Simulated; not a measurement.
# Ir(100) / 3 layers Fe(100) / Ir(100): resistance against film thickness

Aim: what a thin film of another metal adds to the resistance, first Ir(100) / 3 layers Fe(100) / Ir(100).

Method: plane-wave DFT, PBE, PAW files, collinear spin; ballistic transport by layer matching (Landauer), zero bias; PAW set soft_1, in the first sound run; inputs show where later runs differ.

## (1) Set-up

The cell holds 12 atoms: 9 Ir and 3 Fe. Its edges and angles: a = 2.715 Å, b = 2.715 Å, c = 22.071 Å, α = 90.0°, β = 90.0°, γ = 90.0°. It derives from Ir and Fe. Regions: lead, 9 atoms (9 Ir); films, 3 atoms (3 Fe). The structure is stacked along c, and the current runs across the ab planes.

## (2) With 3 layers

The film is laid into the lead at the lead's in-plane lattice, and the cell closes on the lead's own image. The mesh across the current, 26×26, is finer than the density's, because channels open and close sharply across the zone. Energies from -1 to 1 eV in steps of 0.036 eV cover the slope of the Fermi function at 300 K, so the program can form a conductance.

Input file input.yaml:

```yaml
crystal:
  lattice:
    - [2.7148657757, 0.0, 0.0]
    - [0.0, 2.7148657757, 0.0]
    - [0.0, 0.0, 22.0707739543]
  atoms:
    - { symbol: Ir, position: [0.0, 0.0, 0.0434896394] }
    - { symbol: Ir, position: [0.5, 0.5, 0.1304689181] }
    - { symbol: Ir, position: [0.0, 0.0, 0.2174481969] }
    - { symbol: Ir, position: [0.5, 0.5, 0.3044274756] }
    - { symbol: Fe, position: [0.0, 0.0, 0.3841148635], spin: 3.0 }
    - { symbol: Fe, position: [0.5, 0.5, 0.4565103606], spin: 3.0 }
    - { symbol: Fe, position: [0.0, 0.0, 0.5289058577], spin: 3.0 }
    - { symbol: Ir, position: [0.5, 0.5, 0.6085932456] }
    - { symbol: Ir, position: [0.0, 0.0, 0.6955725244] }
    - { symbol: Ir, position: [0.5, 0.5, 0.7825518031] }
    - { symbol: Ir, position: [0.0, 0.0, 0.8695310819] }
    - { symbol: Ir, position: [0.5, 0.5, 0.9565103606] }
magnetization:
  spin_polarized: true
kpoints:
  mp_grid: { grid: [14, 14, 2] }
hamiltonian:
  xc: pbe
  pseudopotentials: { kind: paw, paw: { folder: soft_1 } }
scf:
  occupations: { method: fermi_dirac, width: 0.1 }
output:
  transmission: { leads: [[0, 1]], kmesh: [26, 26], e_range: [-1.0, 1.0], de: 0.036 }
  write_potential: true
  write_density: true
  volumetric_format: npy
  elf: true
```

Started as:

```bash
$ dft run input.yaml --threads 4 --pin off --max-ram 8192MiB --backend cpu --events-out ev --progress --plain --runs-dir out
```

Numbers of over 12 decimals in the logs are rounded to 6 here.

What it wrote:

```text
Engine: dft, aarch64-unknown-linux-gnu
Pseudopotentials: kind: paw
Pseudopotential: Ir, paw, valence charge 17, recommended cutoff 420 eV (normal), soft_1/Ir.paw
Pseudopotential: Fe, paw, valence charge 16, recommended cutoff 420 eV (normal), soft_1/Fe.paw
Functional definition: PBE
  parameter kappa = 0.804
  parameter beta = 0.066725
  exchange = pbe_x(kappa = kappa, mu = beta*pi^2/3)
  correlation = pbe_c(beta = beta)
Crystal: 12 atoms, lattice volume = 162.673 Å³
Basis set: ecut = 420 eV, 3261 PW (Γ)
Bands: 126, of which v1, the nominal top of the filled ones, is band 101 counted from 1 (100 counted from 0)
Symmetry: 16 space group operations
Space group: P4/mmm (ITA 123), of the structure as read, at distance tolerance 5.5e-5 Å
Magnetic group: BNS 123.339 (UNI 999), of the structure as read, at distance tolerance 5.5e-5 Å
k-points: 72 of 392
Non-local potential: Ir, projectors of the file, l = 0: 3, l = 1: 2, l = 2: 2, l = 3: 1
Non-local potential: Fe, projectors of the file, l = 0: 3, l = 1: 2, l = 2: 3, l = 3: 1
PAW form: soft (Blöchl's): semilocal exchange-correlation on the pseudo side does not see the compensation charge
PAW one-centre angular grid: Ir, 590 points (default); XC on 64 Gauss nodes
PAW one-centre angular grid: Fe, 590 points (default); XC on 64 Gauss nodes
Initial density: superposition of atomic densities (chi_scale 0.1, normalization cell)
Starting moments: Σ|m| = 9 μB on 3 of 12 sites
Initial wavefunctions: pseudopotential atomic-orbital guess
Functional: x = pbe(κ = 0.804, μ = 0.219515), c = pbe(β = 0.066725)
SCF iter   1: F=—  HF=-120872.901964 eV  |F-HF|=—  |Δ(HF+E_count)|=         —  Δρ=3.95e-2 (↑3.95e-2 ↓3.43e-2)  dr2=5.81e1  dr2_m=6.26e-1  M=7.102 μB ∫|m|=7.481 μB  β_m=0.30  ethr=3.10e-3  ⟨swp⟩=5.1  Hψ=57045  notcnv=0  defer=243
Mixer restart at iter 1: flushing history
preconditioner: auto → Kerker (q_TF=auto, 2.826 Å⁻¹)  [metal: Δε(μ)=0.001 eV  Ē_g=7.456 eV  σ=0.100 eV  W_gap=0.00  n_scr=62 (ndim 8)  ℏωp=29.8 eV  f_vac=0.000  D(μ)=12.57/eV (n_scr^D=162)]
spin=Collinear: Kerker preconditioning applied to the charge; magnetization (m = ρ↑ − ρ↓) channel mixes plain (no charge-response kernel on spin).
SCF iter   2: F=—  HF=-120872.175675 eV  |F-HF|=—  |Δ(HF+E_count)|=   7.26e-1  Δρ=2.74e-2 (↑2.10e-2 ↓2.74e-2)  dr2=4.63e1  dr2_m=2.48e-1  M=7.118 μB ∫|m|=7.561 μB  β_m=0.53  ethr=3.10e-3  ⟨swp⟩=2.0  Hψ=22816  notcnv=0  defer=828
SCF iter   3: F=—  HF=-120873.622288 eV  |F-HF|=—  |Δ(HF+E_count)|=    1.45e0  Δρ=1.59e-2 (↑1.59e-2 ↓1.04e-2)  dr2=1.82e1  dr2_m=8.43e-2  M=6.854 μB ∫|m|=7.459 μB  β_m=0.50  ethr=3.10e-3  ⟨swp⟩=2.7  Hψ=27450  notcnv=0  defer=849
SCF iter   4: F=—  HF=-120872.840313 eV  |F-HF|=—  |Δ(HF+E_count)|=   7.82e-1  Δρ=1.16e-2 (↑1.16e-2 ↓7.91e-3)  dr2=5.14e0  dr2_m=4.35e-2  M=6.972 μB ∫|m|=7.709 μB  β_m=0.58  ethr=3.10e-3  ⟨swp⟩=2.0  Hψ=22736  notcnv=0  defer=902
SCF iter   5: F=—  HF=-120872.737204 eV  |F-HF|=—  |Δ(HF+E_count)|=   1.03e-1  Δρ=1.30e-2 (↑7.09e-3 ↓1.30e-2)  dr2=2.74e0  dr2_m=3.79e-2  M=7.145 μB ∫|m|=7.871 μB  β_m=0.61  ethr=2.56e-3  ⟨swp⟩=2.0  Hψ=20212  notcnv=0  defer=901
SCF iter   6: F=—  HF=-120872.967395 eV  |F-HF|=—  |Δ(HF+E_count)|=   2.30e-1  Δρ=8.32e-3 (↑2.81e-3 ↓8.32e-3)  dr2=2.16e-1  dr2_m=3.28e-2  M=7.321 μB ∫|m|=8.035 μB  β_m=0.81  ethr=1.36e-3  ⟨swp⟩=2.0  Hψ=22217  notcnv=0  defer=919
SCF iter   7: F=—  HF=-120873.043984 eV  |F-HF|=—  |Δ(HF+E_count)|=   7.66e-2  Δρ=6.59e-3 (↑4.95e-3 ↓6.59e-3)  dr2=6.20e-1  dr2_m=1.96e-3  M=7.372 μB ∫|m|=8.108 μB  β_m=0.81  ethr=1.07e-4  ⟨swp⟩=2.0  Hψ=29491  notcnv=0  defer=920
SCF iter   8: F=—  HF=-120873.019098 eV  |F-HF|=—  |Δ(HF+E_count)|=   2.49e-2  Δρ=3.59e-3 (↑2.77e-3 ↓3.59e-3)  dr2=2.52e-1  dr2_m=5.68e-4  M=7.393 μB ∫|m|=8.126 μB  β_m=0.65  ethr=1.07e-4  ⟨swp⟩=1.6  Hψ=21290  notcnv=0  defer=907
SCF iter   9: F=—  HF=-120873.013620 eV  |F-HF|=—  |Δ(HF+E_count)|=   5.48e-3  Δρ=5.96e-4 (↑4.38e-4 ↓5.96e-4)  dr2=6.59e-3  dr2_m=2.33e-5  M=7.383 μB ∫|m|=8.116 μB  β_m=0.73  ethr=1.07e-4  ⟨swp⟩=1.6  Hψ=19124  notcnv=0  defer=903
SCF iter  10: F=—  HF=-120873.013495 eV  |F-HF|=—  |Δ(HF+E_count)|=   1.25e-4  Δρ=1.42e-4 (↑1.27e-4 ↓1.42e-4)  dr2=2.29e-4  dr2_m=5.29e-6  M=7.382 μB ∫|m|=8.116 μB  β_m=0.65  ethr=3.28e-6  ⟨swp⟩=1.7  Hψ=18762  notcnv=0  defer=904
SCF iter  11: F=—  HF=-120873.013492 eV  |F-HF|=—  |Δ(HF+E_count)|=   3.90e-6  Δρ=5.49e-5 (↑5.11e-5 ↓5.49e-5)  dr2=4.06e-5  dr2_m=1.73e-6  M=7.382 μB ∫|m|=8.116 μB  β_m=0.75  ethr=1.14e-7  ⟨swp⟩=1.4  Hψ=18350  notcnv=0  defer=904
SCF iter  12: F=—  HF=-120873.013493 eV  |F-HF|=—  |Δ(HF+E_count)|=   1.77e-6  Δρ=5.30e-5 (↑3.17e-5 ↓5.30e-5)  dr2=2.32e-5  dr2_m=4.69e-7  M=7.382 μB ∫|m|=8.117 μB  β_m=0.68  ethr=2.02e-8  ⟨swp⟩=1.0  Hψ=18150  notcnv=0  defer=904
SCF iter  13: F=—  HF=-120873.013493 eV  |F-HF|=—  |Δ(HF+E_count)|=   7.55e-7  Δρ=2.37e-5 (↑2.37e-5 ↓1.58e-5)  dr2=3.79e-6  dr2_m=1.42e-7  M=7.382 μB ∫|m|=8.117 μB  β_m=0.68  ethr=1.16e-8  ⟨swp⟩=2.0  Hψ=25087  notcnv=0  defer=904
SCF iter  14: F=—  HF=-120873.013493 eV  |F-HF|=—  |Δ(HF+E_count)|=   3.29e-8  Δρ=5.72e-6 (↑5.68e-6 ↓5.72e-6)  dr2=3.75e-7  dr2_m=1.13e-9  M=7.382 μB ∫|m|=8.117 μB  β_m=0.70  ethr=1.88e-9  ⟨swp⟩=2.0  Hψ=26522  notcnv=0  defer=904
SCF iter  15: F=—  HF=-120873.013493 eV  |F-HF|=—  |Δ(HF+E_count)|=   2.25e-8  Δρ=5.74e-6 (↑4.31e-6 ↓5.74e-6)  dr2=1.69e-7  dr2_m=1.81e-9  M=7.382 μB ∫|m|=8.117 μB  β_m=0.71  ethr=1.87e-10  ⟨swp⟩=1.3  Hψ=18318  notcnv=0  defer=904
SCF iter  16: F=—  HF=-120873.013493 eV  |F-HF|=—  |Δ(HF+E_count)|=   1.26e-8  Δρ=2.64e-6 (↑2.56e-6 ↓2.64e-6)  dr2=9.79e-8  dr2_m=4.67e-9  M=7.382 μB ∫|m|=8.117 μB  β_m=0.72  ethr=8.43e-11  ⟨swp⟩=2.0  Hψ=31173  notcnv=0  defer=904
SCF iter  17: F=—  HF=-120873.013493 eV  |F-HF|=—  |Δ(HF+E_count)|=   4.13e-9  Δρ=3.01e-6 (↑2.27e-6 ↓3.01e-6)  dr2=3.41e-7  dr2_m=4.73e-10  M=7.382 μB ∫|m|=8.117 μB  β_m=0.67  ethr=4.87e-11  ⟨swp⟩=2.0  Hψ=20547  notcnv=0  defer=904
SCF iter  18: F=-120873.013493 eV  HF=-120873.013493 eV  |F-HF|=8.17e-8  |Δ(HF+E_count)|=   2.21e-9  Δρ=1.61e-6 (↑1.18e-6 ↓1.61e-6)  dr2=8.16e-8  dr2_m=1.33e-10  M=7.382 μB ∫|m|=8.117 μB  ethr=4.87e-11  ⟨swp⟩=7.5  Hψ=54474  notcnv=0
SCF 1 converged in 18 iterations: F = -120873.013493 eV  dr2 = 8.16e-8
  greatest PAW one-centre occupation: 1.001 electrons in one spin orbital (limit 2), on the Fe atom at site 5 (counted from 0), in its partial waves of l = 1
transmission: 861 of 8610 steps passed
transmission: 1722 of 8610 steps passed
[...]
transmission: 8610 of 8610 steps passed
SCF converged after 18 iterations
Magnetization: 7.3821 μB (104.1911 up, 96.8089 down)
Absolute magnetization: 8.1222 μB (∫|ρ↑−ρ↓|, with the PAW one-centre terms)
Spin contamination: 0.7818 ħ² per cell (⟨S²⟩ above its minimum at these occupations)
Per-site moments (μB) at R_I (Å): [(0.00861878, 1.119882), (0.014548, 1.119882), (-0.074063, 1.119882), (0.092382, 1.073966), (2.391743, 1.030284), (2.588100, 1.030284), (2.391743, 1.030284), (0.092382, 1.073966), (-0.074063, 1.119882), (0.014548, 1.119882), (0.00861878, 1.119882), (-0.013587, 1.119882)]
Free energy (F): -120873.013493 eV
Harris-Foulkes:  -120873.013493 eV  (|F-HF|=8.17e-8)
Internal energy: -120872.623372 eV  (E = F + TS)
E sigma→0 (E₀):  -120872.818432 eV
Entropy (-TS):   -0.390120 eV (-32.510 meV/atom)
Fermi energy:    24.028454 eV
--- Per-component energies (eV) ---
  E_band       = -1387.278727
  E_kinetic    = 5851.967182
  E_local      = -17188.637858  (includes V_loc(G=0)·N_el)
  E_nonlocal   = 2579.099844
  E_hartree    = 6804.778995
  E_xc         = -2406.238744
  E_vxc        = -2739.567823  (∫ρ·V_xc dr)
  E_paw        = -87532.356737  (= ΣΔE_a)
  E_vpaw       = -3499.680258  (= ΣTr[D̂ρ^β])
  E_aug_tail   = -0.000030  (compensation charges beyond the density's cutoff)
  E_ewald      = -28981.236024
  E_smearing   = -0.390120  (= −TS)
  E_closure    = 0.000000  (closes the sum)
  Σ components = -120873.013493   (vs F -120873.013493, Δ=0.00e0)
--- Band table (eV; the first three rows and the last of 144) ---
  k-point 0 ↑: bands = [... 97 lower, 22.9205, 23.1024, 23.1069, 23.2023, 23.2023, 23.3902, 23.4090, 23.4090, ... 21 higher]
  k-point 1 ↑: bands = [... 97 lower, 22.8260, 22.9325, 23.0328, 23.1871, 23.3550, 23.6426, 23.6672, 23.6913, ... 21 higher]
  k-point 2 ↑: bands = [... 97 lower, 22.8577, 22.9828, 23.0146, 23.0816, 23.2106, 23.2864, 23.4536, 23.5187, ... 21 higher]
  k-point 71 ↓: bands = [... 97 lower, 25.5644, 25.5681, 25.5708, 25.5829, 25.8329, 25.8330, 25.8779, 25.9628, ... 21 higher]
--- Transmission ---
  basis      : 69 plane waves across, 41 finite elements along
  points     : 105, standing for a mesh of 26 x 26
  filling    : by the input's occupations and mesh, since the crystals that have channels conduct as metals do. If one of these is a semiconductor, that mesh has misplaced its level
  energies   : 56 from -1.000000 to 0.980000 eV about the Fermi level, 0.036000 eV apart; the leads are filled to 0.000000 eV, and channels, transmission and decay are at 0.008000 eV
  crystal 0  : Ir1, at the sites [0, 1], period 1.9197 Å, over 17.28 Å; its Hamiltonian steps by up to 4.2 meV
    offset         : up to 0.0000 Å between an atom of the period and one for which it stands
    filled         : 21.7 meV under the level at which it is neutral
    channels       : 1.893491e0 up, 1.881657e0 down
    conductance    : 1.9958e15 S/m² at 300 K; may be off by some 0.0 % by where its bands' edges are placed, 5.8 % from the k-mesh, 1.0 % from the distance to neutral
    slowest decay  : 0.0210 /Å at (0.4615, 0.2692)
  junction   : crystal 0 to crystal 0, -0.70 to 19.45 Å
    transmission   : 7.864564e-1 up, 6.799252e-1 down
    conductance    : 7.6786e14 S/m² at 300 K (7.6873e14 on every other point, 7.6915e14 on every other energy)
    error estimate : 0.2 % from the energy spacing and 0.1 % from band edges of the leads and from resonances (wavevectors taken as independent; lower de), 4.0 % from the k-mesh, 2.0 % from the steps of its leads' Hamiltonians or their offsets (lay more layers), 0.0 % from the distance to neutral
    resistance     : 7.9759e-4 Ω µm² beyond half of each lead's own
```

The job ended after 5.5 min (4 threads of Arm Neoverse V2, shared host; peak memory 2.1 GiB).

The column dr2 measures how far the density is from self-consistency, as an energy; F and HF (Harris–Foulkes) agree once it is small.

Numbers from this step:

```yaml
free_energy: -120873.0135 eV
energy_at_zero_smearing: -120872.8184 eV
fermi_energy: 24.03 eV
magnetization: 7.382 μB
absolute_magnetization: 8.122 μB
cell_area: 7.370 Å²
step_of_the_lead_s_potential: 4.2 meV
ballistic_conductance_of_the_lead: 2.00e15 S/m²
estimated_errors_of_the_lead_s_conductance: 0, 5.8, 1 % (band edges, k-mesh, distance from neutral)
lead_conductance_per_cell: 1.899 G₀
conductance_of_the_junction: 7.68e14 S/m²
junction_conductance_per_cell: 0.7304 G₀
estimated_errors_of_the_junction_s_conductance: 0.2, 0.1, 4, 2, 0 % (energy step, band edges, k-mesh, leads' steps, distance from neutral)
area_resistance_that_the_stack_adds_contact_term_taken_off_spin_by_spin: 0.7976 fΩ m²
```

Per spin. Table of transmission, zone mean by energy, zero at the Fermi level:

```csv
energy (eV),T up,T down
-1.000,1.00,0.276
-0.964,0.998,0.282
-0.928,1.03,0.290
-0.892,1.03,0.282
-0.856,0.952,0.269
-0.784,1.01,0.268
-0.748,1.02,0.272
-0.676,0.991,0.313
-0.640,1.01,0.318
-0.568,0.955,0.329
-0.532,0.987,0.364
-0.496,1.01,0.381
-0.460,0.997,0.398
-0.424,0.993,0.415
-0.352,0.909,0.466
-0.316,0.875,0.511
-0.244,0.801,0.556
-0.208,0.794,0.574
-0.136,0.800,0.632
-0.100,0.790,0.660
-0.028,0.776,0.686
0.008,0.786,0.680
0.080,0.773,0.679
0.116,0.792,0.685
0.188,0.781,0.701
0.224,0.790,0.709
0.296,0.805,0.775
0.332,0.809,0.797
0.404,0.815,0.796
0.440,0.821,0.844
0.512,0.818,0.819
0.548,0.811,0.834
0.620,0.763,0.779
0.656,0.755,0.770
0.728,0.791,0.760
0.764,0.796,0.734
0.836,0.757,0.715
0.872,0.747,0.718
0.944,0.713,0.692
0.980,0.677,0.668
```

Per spin. Open channels, zone mean against energy, zero at the Fermi level:

```csv
energy (eV),lead up,lead down
-1.000,1.88,1.88
-0.964,1.88,1.87
-0.892,1.84,1.84
-0.856,1.75,1.75
-0.784,1.75,1.78
-0.748,1.80,1.78
-0.676,1.72,1.72
-0.640,1.73,1.73
-0.568,1.70,1.70
-0.532,1.80,1.79
-0.460,1.87,1.87
-0.424,1.89,1.89
-0.352,1.86,1.86
-0.316,1.89,1.89
-0.244,1.89,1.90
-0.208,1.88,1.89
-0.136,1.79,1.79
-0.100,1.83,1.83
-0.028,1.88,1.88
0.008,1.89,1.88
0.080,2,2.01
0.116,2.01,2.02
0.188,2.08,2.08
0.224,2.08,2.08
0.296,2.11,2.11
0.332,2.19,2.19
0.404,2.28,2.27
0.440,2.24,2.24
0.512,2.24,2.24
0.548,2.27,2.27
0.620,2.31,2.31
0.656,2.28,2.28
0.728,2.47,2.47
0.764,2.48,2.41
0.836,2.30,2.31
0.872,2.29,2.29
0.944,2.05,2.00
0.980,1.87,1.82
```

Transmission over k1 and k2. At 0.0080 eV from the Fermi level, spin up.

Ten even steps from '0' (0.00) to '9' (1.84):
```
98529301221110111221039258
65515543433210123343455155
22103896554310134556983012
99533350004003004000533359
63583221234566654321223853
00495266555555555556625940
01360166655555555566610631
12450256666666666666520542
12350355666655566665530532
01344455662655562665544431
01230555666545456665550321
01110655655466645565560111
00003655655566655565563000
01110655655466645565560111
01230555666545456665550321
01344455662655562665544431
12350355666655566665530532
12450256666666666666520542
01360166655555555566610631
00495266555555555556625940
63583221234566654321223853
99533350004003004000533359
22103896554310134556983012
65515543433210123343455155
98529301221110111221039258
99629600110000000110069269
```
Columns: k1 (b1) from -0.5 to 0.462; rows upwards: k2 (b2) from -0.5 to 0.462.

Open channels over k1 and k2. At 0.0080 eV from the Fermi level, spin up.

Values, 12 rows by 16 columns, each cell a mean:
```
3.67 2.88 1.67 1.04 1.01 1.30 1.87 2.00 2.00 1.99 1.67 1.18 0.87 1.30 2.08 3.21
1.94 1.48 1.14 1.71 1.78 1.57 1.24 1.54 2.39 1.48 1.15 1.82 1.77 1.41 1.28 1.67
0.59 1.20 1.92 1.21 1.72 2.00 2.00 2.00 2.00 2.00 2.00 1.91 1.64 1.00 2.23 0.72
1.45 1.28 1.64 1.78 2.00 2.00 2.00 2.19 2.31 2.07 2.00 2.00 1.98 1.41 1.85 1.19
2.00 1.81 1.18 1.92 2.00 2.00 2.43 2.94 3.24 2.81 2.18 2.00 2.00 1.54 1.43 1.94
2.00 2.00 2.21 2.03 2.00 2.43 3.09 3.75 3.97 3.50 2.96 2.07 2.00 2.18 2.06 2.00
2.00 1.99 1.43 1.92 2.00 2.21 2.87 3.28 3.75 3.09 2.67 2.04 2.00 1.54 1.80 2.00
1.94 1.48 1.14 1.92 2.00 2.00 2.09 2.67 2.85 2.43 2.00 2.00 2.00 1.54 1.28 1.67
0.67 1.25 1.92 1.50 2.00 2.00 2.00 2.00 2.00 2.00 2.00 2.00 1.95 1.17 2.23 0.86
1.36 1.23 1.64 1.07 1.27 1.69 1.69 1.69 2.26 1.69 1.69 1.55 1.21 1.00 1.85 1.05
2.62 2.14 1.18 1.85 1.92 1.50 1.43 1.85 2.13 1.78 1.18 1.85 1.92 1.50 1.52 2.33
3.97 3.34 1.96 1.07 0.47 1.67 1.99 2.00 2.00 2.00 1.96 1.21 0.33 1.67 2.33 3.75
```
Columns: k1 (b1) from -0.5 to 0.462; rows upwards: k2 (b2) from -0.5 to 0.462.

Transmission over k1 and k2. At 0.0080 eV from the Fermi level, spin down.

Values, 12 rows by 16 columns, each cell a mean:
```
1.17 0.69 0.25 0.06 0.07 0.12 0.94 1.10 1.15 1.08 0.60 0.08 0.06 0.16 0.33 0.84
0.14 0.25 0.13 0.08 0.27 0.54 0.76 1.02 1.06 0.97 0.64 0.44 0.20 0.04 0.22 0.20
0.01 0.07 0.15 0.27 0.47 0.88 1.00 0.89 0.83 0.94 1.00 0.70 0.41 0.18 0.13 0.03
0.14 0.11 0.47 0.62 0.92 0.73 0.77 0.49 0.49 0.63 0.73 0.85 0.86 0.57 0.28 0.10
0.99 0.91 0.77 1.01 0.88 0.75 1.35 1.49 1.59 1.46 1.19 0.66 0.98 0.92 0.79 0.96
1.13 1.14 1.07 0.95 0.67 0.46 1.54 1.90 1.93 1.84 1.08 0.46 0.80 0.99 1.11 1.14
1.09 1.09 0.99 1.00 0.74 0.52 1.46 1.80 1.89 1.71 1.08 0.52 0.87 1.00 1.03 1.10
0.62 0.48 0.57 0.91 0.95 0.69 1.10 0.92 0.98 1.05 0.95 0.74 1.00 0.79 0.47 0.54
0.02 0.10 0.34 0.38 0.76 0.91 0.81 0.64 0.58 0.70 0.86 0.90 0.64 0.34 0.22 0.05
0.04 0.15 0.06 0.16 0.31 0.75 0.94 0.99 0.96 1.00 0.89 0.55 0.28 0.07 0.12 0.10
0.63 0.42 0.27 0.09 0.18 0.26 0.79 1.07 1.13 1.01 0.52 0.25 0.14 0.15 0.32 0.42
1.13 1.03 0.17 0.03 0.02 0.18 1.00 1.09 1.14 1.09 0.71 0.05 0.01 0.08 0.42 1.16
```
Columns: k1 (b1) from -0.5 to 0.462; rows upwards: k2 (b2) from -0.5 to 0.462.

Spin density in the ca plane at fractional y = 0.000, with atoms of Ir and Fe within 0.2 Å of it.

Ten even steps from '0' (0.0 e/Å³) to '9' (4.6 e/Å³), each cell a mean:
```
00000000000000000000002641000003730000000000
00000000000000000000000110000000210000000000
00000000000000000000000000000000000000000000
00000000000000000000000000000000000000000000
00000000000000000000000000000000000000000000
00000000000000000000000000000000000000000000
00000000000000000000001420000002420000000000
00000000000000000000004961000015951000000000
```
Columns run along c (16.0 Å, from fractional 0.00 to 0.72 of the cell), rows up along a (2.7 Å). Atoms in or near the plane, at fractional coordinates: Ir at (0.04, 0.00), Ir at (0.22, 0.00), Fe at (0.38, 0.00), Fe at (0.53, 0.00), Ir at (0.70, 0.00).

ELF in the ca plane at fractional y = 0.000, with atoms of Ir and Fe within 0.2 Å of it. It is the smooth field of the valence electrons, not physical close to the nuclei.

Ten even steps from '0' (0.13) to '9' (0.89), each cell a mean:
```
35555310011454542100004862022015851000114555
23553111111245421111101321123102320121112454
11221122222123212222210001322321001222221222
22222222222222222223321123322332112332222222
21221222222112212222320012322331001232222122
12442121122134321222200111222211110122221343
25554211011355541111003541022113641011113555
45446310002554552100005972022016971000014545
```
Columns run along c (16.0 Å, from fractional 0.00 to 0.72 of the cell), rows up along a (2.7 Å). Atoms in or near the plane, at fractional coordinates: Ir at (0.04, 0.00), Ir at (0.22, 0.00), Fe at (0.38, 0.00), Fe at (0.53, 0.00), Ir at (0.70, 0.00).

Electrostatic potential energy in the ca plane at fractional y = 0.000, with atoms of Ir and Fe within 0.2 Å of it. With pseudopotentials it is smooth inside the atoms' cores, unlike the true potential.

Ten even steps from '0' (-49 eV) to '9' (26 eV), each cell a mean:
```
62002799998400048999973225899963225999995100
85225899999732369999985457999985458999997423
98778999999977789999998889999998889999999877
99999999999999999999999999999999999999999999
99889999999988899999999999999999999999999988
86446999999854579999997568999987568999998644
73003799999510158999974236999973236999996201
61001799998400038999962124899952125899995000
```
Columns run along c (16.0 Å, from fractional 0.00 to 0.72 of the cell; values clipped at the 3rd and 97th percentile), rows up along a (2.7 Å). Atoms in or near the plane, at fractional coordinates: Ir at (0.04, 0.00), Ir at (0.22, 0.00), Fe at (0.38, 0.00), Fe at (0.53, 0.00), Ir at (0.70, 0.00).

The lead's potential steps by 4.2 meV from period to period, small in itself. The program estimates the junction's conductance to 4 % from the k-mesh, 0 % from the leads' distance from neutral and 2 % from their steps.

By hand: 1/G − 1/G_lead = 1/0.7679 − 1/1.996 = 0.801 fΩ m² with G in 10¹⁵ S/m².

[end of part 1 of 3]

[Logs are printed without paths, hosts, clocks, repeated set-up lines and the standing remarks that a program may print on its own settings, such as how far it seeks lower states.]

[Hosts, paths, dates, database ids (printed as entryN), source tags and the programs' standing remarks are cut or masked in the printed files.]
